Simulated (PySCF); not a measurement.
C4H8O2, charge -1, doublet, geometry from GFN2-xTB (a state made from the parent by changing its charge; the spin is typed, not shown lowest) (in this run its highest filled SCF level lies above zero, so its values depend strongly on the basis, on diffuse functions most of all). Base run: HF/STO-3G in PySCF.

Geometry (Å):
```xyz
14

C      2.0186    -0.9756    -0.2479
C      1.3713     0.4140    -0.1451
O      0.1390     0.4808    -0.7756
C     -1.0400     0.4699     0.1567
C     -1.9728    -0.6453    -0.3065
O     -0.8131     0.6825     1.4042
H      1.3699    -1.7096     0.2240
H      2.1529    -1.2530    -1.2932
H      2.9888    -0.9836     0.2512
H      1.2204     0.6693     0.9188
H      2.0472     1.1620    -0.5984
H     -2.9339    -0.5369     0.1983
H     -1.5919    -1.6601    -0.0881
H     -2.1237    -0.5730    -1.3850
```
Charge -1, spin multiplicity 2.
Orbitals are unrestricted.
All else is at PySCF's defaults.
Base energy -301.74713 Eh.

Each row names what was changed in the base input (with any setting that the change needs).

```
change                                                                            ΔE vs base (µEh)  SCF cycles  <S^2>
--------------------------------------------------------------------------------  ----------------  ----------  -----
base                                                                                           0.0          16  0.759
diis = off (with mf.max_cycle = 100)                                                           0.0          43  0.759
conv_tol = 1e-6                                                                                0.0          11  0.759
solver = newton                                                                                0.0           -  0.759
diis = off; damp = 0.3 (with mf.diis_start_cycle = 200; with mf.max_cycle = 150)               0.0          61  0.759
diis_space = 4                                                                                 0.0          18  0.759
init_guess = atom                                                                              0.0          16  0.759
init_guess = sap                                                                               0.0          16  0.759
DIIS = ADIIS                                                                                   0.0          42  0.759
level_shift = 0.1 (with mf.max_cycle = 100)                                                    0.0          16  0.759
conv_tol_grad = 1e-3                                                                           0.0          16  0.759
level_shift = 0.3 (with mf.max_cycle = 100)                                                    0.0          19  0.759
diis_space = 2                                                                                 0.0          31  0.759
```

Open shells are given as the SCF converged; they aren't shown to be the lowest states, and a large step between rows can be another state.
